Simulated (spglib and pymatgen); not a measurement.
Space group Fm-3m (No. 225); a = b = c = 11.2499 Å, α = β = γ = 90.00°

```
atom  site  symmetry       x       y       z
----  ----  --------  ------  ------  ------
Rb      8c      -43m  0.2500  0.2500  0.2500
Tl      4a      m-3m  0.0000  0.0000  0.0000
Ag      4b      m-3m  0.5000  0.5000  0.5000
Br     24e      4m.m  0.0000  0.0000  0.2516
```

Expand the sites to the full conventional cell.

40 atoms, in fractional coordinates:

```
atom       x       y       z
----  ------  ------  ------
Rb    0.2500  0.2500  0.2500
Rb    0.2500  0.2500  0.7500
Rb    0.2500  0.7500  0.2500
Rb    0.2500  0.7500  0.7500
Rb    0.7500  0.2500  0.2500
Rb    0.7500  0.2500  0.7500
Rb    0.7500  0.7500  0.2500
Rb    0.7500  0.7500  0.7500
Tl    0.0000  0.0000  0.0000
Tl    0.0000  0.5000  0.5000
Tl    0.5000  0.0000  0.5000
Tl    0.5000  0.5000  0.0000
Ag    0.0000  0.0000  0.5000
Ag    0.0000  0.5000  0.0000
Ag    0.5000  0.0000  0.0000
Ag    0.5000  0.5000  0.5000
Br    0.0000  0.0000  0.2516
Br    0.0000  0.0000  0.7484
Br    0.0000  0.2484  0.5000
Br    0.0000  0.2516  0.0000
Br    0.0000  0.5000  0.2484
Br    0.0000  0.5000  0.7516
Br    0.0000  0.7484  0.0000
Br    0.0000  0.7516  0.5000
Br    0.2484  0.0000  0.5000
Br    0.2484  0.5000  0.0000
Br    0.2516  0.0000  0.0000
Br    0.2516  0.5000  0.5000
Br    0.5000  0.0000  0.2484
Br    0.5000  0.0000  0.7516
Br    0.5000  0.2484  0.0000
Br    0.5000  0.2516  0.5000
Br    0.5000  0.5000  0.2516
Br    0.5000  0.5000  0.7484
Br    0.5000  0.7484  0.5000
Br    0.5000  0.7516  0.0000
Br    0.7484  0.0000  0.0000
Br    0.7484  0.5000  0.5000
Br    0.7516  0.0000  0.5000
Br    0.7516  0.5000  0.0000
```

Structure: Materials Project mp-1111723, relaxed with DFT. Analysis: spglib and pymatgen, 0.01 Å.
